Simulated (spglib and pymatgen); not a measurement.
Space group Pnma (No. 62); a = 7.4967 Å, b = 4.5153 Å, c = 8.9772 Å, α = 90.00°, β = 90.00°, γ = 90.00°

```tsv
atom	site	symmetry	x	y	z
Eu	4c	.m.	0.2463	0.2500	0.8894
Cl	4c	.m.	0.0191	0.2500	0.1633
Cl	4c	.m.	0.1419	0.2500	0.5758
```

List all atoms of the conventional cell.

12 atoms, in fractional coordinates:

```
atom       x       y       z
----  ------  ------  ------
Eu    0.2463  0.2500  0.8894
Eu    0.2537  0.7500  0.3894
Eu    0.7463  0.2500  0.6106
Eu    0.7537  0.7500  0.1106
Cl    0.0191  0.2500  0.1633
Cl    0.4809  0.7500  0.6633
Cl    0.5191  0.2500  0.3367
Cl    0.9809  0.7500  0.8367
Cl    0.1419  0.2500  0.5758
Cl    0.3581  0.7500  0.0758
Cl    0.6419  0.2500  0.9242
Cl    0.8581  0.7500  0.4242
```

The structure is the DFT-relaxed one (GGA, GGA+U or r2SCAN) of Materials Project entry mp-22887. (spglib and pymatgen; tolerance 0.01 Å.)
